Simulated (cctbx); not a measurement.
# Diagnosing a refinement

Cell a = 5.9100 Å, b = 8.2860 Å, c = 5.9300 Å, α = 90.00°, β = 90.00°, γ = 90.00°; space group Pnma (no. 62). The compound is TiCd3O.

Simulated single-crystal data (cctbx): synchrotron X-rays, λ = 0.7749 Å, to d = 0.7 Å, 50 % of the full sphere, strongest reflection 70000 counts, noise from counting, a 1.5 % proportional error and a noise floor of 8 counts (s.d.); no absorption.

An anisotropic refinement with weights 1/σ² prints:

```text
Rint 0.017, 463 unique reflections to 0.70 A
cycle     R1     wR2    GooF  max shift (A)
   1  0.0723  0.1917   7.522   0.01429
   3  0.0578  0.1641   6.439   0.00001
final R1 0.0578 wR2 0.1641 GooF 6.439  parameters 21  data/parameter 22.0
atom        x        y        z      Ueq    occ   su(xyz)  su(Uiso or U11)
Cd1    0.00215  0.25000  0.52310   0.0131  1.000  0.00076  0.0008
Cd2    0.24959  0.48224  0.24847   0.0105  1.000  0.00079  0.0006
Ti1    0.50253  0.25000  0.50301   0.0075  1.000  0.00168  0.0016
difference map: max 18.36 min -1.17 rms 0.90
Q1    0.0000  0.0000  0.5000    4   18.36  2.08 A from Cd1
Q2    0.0009  0.2500  0.4975    4    3.88  0.15 A from Cd1
Q3    0.2314  0.9994  0.2642    8    3.07  0.21 A from Cd2
Q4    0.0408  0.7500  0.9130    4    1.43  0.59 A from Ti1
Q5    0.0144  0.2500  0.9024    4    1.43  0.57 A from Ti1
Q6    0.1260  0.2500  0.1784    4    1.17  1.30 A from Ti1
```

**Question.** Can this result stand? If not, what is the likely fault?

Mend it. The fault: an atom left out, O at (1/2, 1/2, 0). Against the right model at the same level, R1 goes from 0.0098 to 0.0578 and GooF from 0.87 to 6.44 and the top difference peak, 18.4 e/Å³, lies 2.08 Å from Cd1. Q1 is the missing atom. With scattering power missing, scale and phases suffer, so peaks may also grow on the heavy atoms.

The compound is TiCd3O. The right model at the same level gives:

```text
Rint 0.017, 463 unique reflections to 0.70 A
cycle     R1     wR2    GooF  max shift (A)
   1  0.0404  0.0934   3.690   0.01638
   3  0.0098  0.0221   0.874   0.00000
final R1 0.0098 wR2 0.0221 GooF 0.874  parameters 27  data/parameter 17.1
atom        x        y        z      Ueq    occ   su(xyz)  su(Uiso or U11)
Cd1    0.00224  0.25000  0.52260   0.0141  1.000  0.00010  0.0001
Cd2    0.24963  0.48240  0.24850   0.0117  1.000  0.00010  0.0001
Ti1    0.50236  0.25000  0.50317   0.0098  1.000  0.00022  0.0002
O1     0.50000  0.50000  0.00000   0.0262  1.000  0.00000  0.0011
difference map: max 0.99 min -1.00 rms 0.26
Q1    0.1336  0.0298  0.3332    8    1.03  0.86 A from Cd2
Q2    0.1237  0.2500  0.4470    4    0.94  0.85 A from Cd1
Q3    0.0746  0.7500  0.1867    4    0.92  1.18 A from Ti1
Q4    0.2602  0.2500  0.6898    4    0.90  1.81 A from Ti1
Q5    0.1120  0.7500  0.0690    4    0.88  0.78 A from Ti1
Q6    0.1479  0.7500  0.6458    4    0.81  1.34 A from Cd1
```

The model is made up (kin elements in a known structure type, no relaxation), so it says nothing on whether the phase exists.

What the underlying runs cost (cctbx, TiCd3O), all on 1 thread of Arm Neoverse N1, shared host:

| run | wall time |
| --- | --- |
| refinement | 0.59 s |
| refinement (altered settings) | 0.58 s |

[Middle refinement cycles are left out of these outputs.]

[Logs are printed without paths, hosts, clocks, repeated set-up lines and the standing remarks that a program may print on its own settings, such as how far it seeks lower states.]
